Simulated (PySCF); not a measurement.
Ligands exchanged one at a time, Si OCH3-C2H5. All species are isolated molecules in the gas phase. One relaxed conformer stands for each flexible species; it need not be the lowest. Strings in code marks are SMILES.

The S1 excitation (TDA) from two functionals at the same geometries (B3LYP-D3(BJ)/def2-SVP), both in PySCF: PBE-D3(BJ)/def2-TZVP and TPSSh-D3(BJ)/def2-TZVP. Excitations are Tamm–Dancoff values on a coarser integration grid. The basis has no diffuse functions, so Rydberg states are missing or too high.

```csv
species,PBE-D3(BJ)/def2-TZVP (eV)
0 of 4 OCH3 replaced by C2H5,6.67
1 of 4 OCH3 replaced by C2H5 (`O(C)[Si](OC)(OC)CC`),6.56
2 of 4 OCH3 replaced by C2H5 (`C([Si](OC)(OC)CC)C`),6.12
3 of 4 OCH3 replaced by C2H5,6.06
4 of 4 OCH3 replaced by C2H5 (`C(C)[Si](CC)(CC)CC`),6.52
```

What does TPSSh-D3(BJ)/def2-TZVP give for each?


- 0 of 4 OCH3 replaced by C2H5: 7.51
- 1 of 4 OCH3 replaced by C2H5 (`O(C)[Si](OC)(OC)CC`): 7.36
- 2 of 4 OCH3 replaced by C2H5 (`C([Si](OC)(OC)CC)C`): 6.89
- 3 of 4 OCH3 replaced by C2H5: 6.87
- 4 of 4 OCH3 replaced by C2H5 (`C(C)[Si](CC)(CC)CC`): 7.26
Over these rows, drawn at random from the members with no instability flagged (it was tested for open shells, ions and some series alone), PBE minus TPSSh-D3(BJ): mean -0.79 eV, from -0.83 eV to -0.74 eV.
